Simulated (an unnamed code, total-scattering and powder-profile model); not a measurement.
## Mg2ScTi2: reading the sample from its peak shapes and positions

Space group P4/mmm (no. 123), a = 4.1212 Å, c = 6.3361 Å.

| site | atom | x | y | z |
| --- | --- | --- | --- | --- |
| 2h | Ti | 1/2 | 1/2 | 0.8359 |
| 1a | Sc | 0 | 0 | 0 |
| 2e | Mg | 1/2 | 0 | 1/2 |

A made-up structure: cell and coordinates come from a PBE relaxation of a made-up starting structure.

Simulated profile: kinematic lines, pseudo-Voigt shape with a Gaussian part from the instrument and a Lorentzian part 0.9λ/(D cos θ) + 4ε tan θ from the sample; no absorption or asymmetry.

Set-up: Cu Kα1+Kα2 X-rays, λ = 1.5406 Å (Kα1); 10° to 70° in steps of 0.013°; instrument width H² = U tan²θ + V tan θ + W with U = 0.00319, V = -0.00345, W = 0.00444 deg²; strongest peak 10000 counts, Poisson noise, background 5 % of it at low angle.

Reference scan (large, strain-free, randomly oriented crystallites), peaks as picked:

| 2θ (°) | height | FWHM (°) |
| --- | --- | --- |
| 13.975 | 26.2 | 0.079 |
| 21.551 | 21.7 | 0.097 |
| 28.147 | 5.7 | 0.104 |
| 30.655 | 24.6 | 0.075 |
| 33.830 | 100.0 | 0.067 |
| 33.916 | 49.7 | 0.033 |
| 35.719 | 32.0 | 0.067 |
| 35.812 | 16.0 | 0.038 |
| 42.099 | 6.3 | 0.067 |
| 42.208 | 3.1 | 0.049 |
| 42.778 | 6.2 | 0.065 |
| 42.895 | 2.7 | 0.062 |
| 43.904 | 38.6 | 0.063 |
| 44.019 | 19.1 | 0.051 |
| 46.292 | 3.0 | 0.061 |
| 46.420 | 1.5 | 0.054 |
| 48.387 | 29.2 | 0.063 |
| 48.517 | 14.7 | 0.056 |
| 49.414 | 3.6 | 0.066 |
| 49.539 | 1.9 | 0.059 |
| 52.968 | 3.2 | 0.065 |
| 53.111 | 1.7 | 0.060 |
| 57.832 | 12.7 | 0.061 |
| 57.989 | 6.4 | 0.063 |

Second sample, same set-up:

| 2θ (°) | height | FWHM (°) |
| --- | --- | --- |
| 13.977 | 23.0 | 0.414 |
| 21.560 | 22.0 | 0.419 |
| 28.178 | 5.9 | 0.400 |
| 30.672 | 25.6 | 0.413 |
| 33.853 | 100.0 | 0.448 |
| 35.766 | 32.9 | 0.402 |
| 42.140 | 7.5 | 0.264 |
| 42.791 | 7.7 | 0.322 |
| 43.939 | 36.3 | 0.483 |
| 46.349 | 3.5 | 0.379 |
| 48.415 | 26.5 | 0.490 |
| 49.465 | 4.7 | 0.201 |
| 53.052 | 3.0 | 0.479 |
| 57.857 | 10.9 | 0.543 |
| 62.901 | 9.2 | 0.678 |
| 63.859 | 9.1 | 0.355 |
| 67.429 | 15.0 | 0.582 |

Picked widths are read at half the prominence, so those of peaks with close neighbours or at the end of the range are artefacts.

With this source every line has a Kα2 partner of half the height 0.285° tan θ higher; where the pair is resolved both are picked and the widths read narrow. Widths of the Kα1 components of isolated lines, as a doublet fit would give them without noise (reference, second sample): 001 0.064° and 0.411°, 100 0.062° and 0.414°, 002 0.061° and 0.419°, 110 0.061° and 0.421°, 111 0.061° and 0.424°, 102 0.060° and 0.426°, 200 0.060° and 0.437°, 201 0.060° and 0.441°, 202 0.059° and 0.452°, 212 0.059° and 0.462°.

**Question.** What is different about the second sample, and by how much?

The peaks are wider. Take the Kα1 widths H, against H₀ of the reference:

| hkl | 2θ (°) | H (°) | H₀ (°) | β cos θ (10⁻³) | 4 sin θ |
| --- | --- | --- | --- | --- | --- |
| 001 | 13.97 | 0.411 | 0.064 | 6.941 | 0.486 |
| 100 | 21.55 | 0.414 | 0.062 | 6.942 | 0.748 |
| 002 | 28.14 | 0.419 | 0.061 | 6.941 | 0.973 |
| 110 | 30.65 | 0.421 | 0.061 | 6.942 | 1.057 |
| 111 | 33.83 | 0.424 | 0.061 | 6.942 | 1.164 |
| 102 | 35.72 | 0.426 | 0.060 | 6.941 | 1.227 |
| 200 | 43.90 | 0.437 | 0.060 | 6.940 | 1.495 |
| 201 | 46.29 | 0.441 | 0.060 | 6.941 | 1.572 |
| 202 | 52.97 | 0.452 | 0.059 | 6.941 | 1.784 |
| 212 | 57.83 | 0.462 | 0.059 | 6.941 | 1.934 |

With β = H − H₀²/H in radians, a Williamson–Hall line β cos θ = 0.9λ/D + 4ε sin θ has intercept 6.942×10⁻³ and slope -0.001×10⁻³, so D ≈ 20 nm and no strain shows.

The simulation used crystallites of 20 nm.

Measured cost: 17 s on 4 threads of Arm Neoverse V2, shared host (unnamed code, cell relaxation, PBE, Mg2ScTi2, 5 atoms, k-mesh 6×6×5, cutoff 420 eV).

[A formula made up here can match a known compound.]
